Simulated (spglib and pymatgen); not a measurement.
## BaH5ClO3 in P4/nmm

Space group P4/nmm, origin choice 1 (No. 129); a = 4.5602 Å, b = 4.5602 Å, c = 11.6867 Å, α = 90.00°, β = 90.00°, γ = 90.00°

| atom | site | symmetry | x | y | z |
|---|---|---|---|---|---|
| Ba | 2c | 4mm | 0.5000 | 0.0000 | 0.1791 |
| H | 8i | .m. | 0.0000 | 0.1815 | 0.3695 |
| H | 2c | 4mm | 0.5000 | 0.0000 | 0.4912 |
| Cl | 2c | 4mm | 0.0000 | 0.5000 | 0.0935 |
| O | 4f | 2mm. | 0.0000 | 0.0000 | 0.3183 |
| O | 2c | 4mm | 0.0000 | 0.5000 | 0.4258 |

Task: Describe the stacking of atomic layers parallel to (100) and the surface mesh of an ideal cut.

Result: Surface mesh 4.560 Å × 11.687 Å, angle 90.0°, area 53.29 Å². The stacking repeats (up to a lateral shift) every 4.560 Å. Layers (atoms within 0.1 Å grouped), per mesh:

```
layer  height (Å)        atoms  gap to next (Å)
-----  ----------  -----------  ---------------
1            0.00            H             0.62
2            0.62            H             0.83
3            1.45  Ba Cl H3 O3             0.83
4            2.28            H             0.62
5            2.91            H             0.83
6            3.73  Ba Cl H3 O3             0.83
```

Coordinates from mp-642834 of the Materials Project (computed, not measured). By spglib and pymatgen, symprec 0.01 Å.
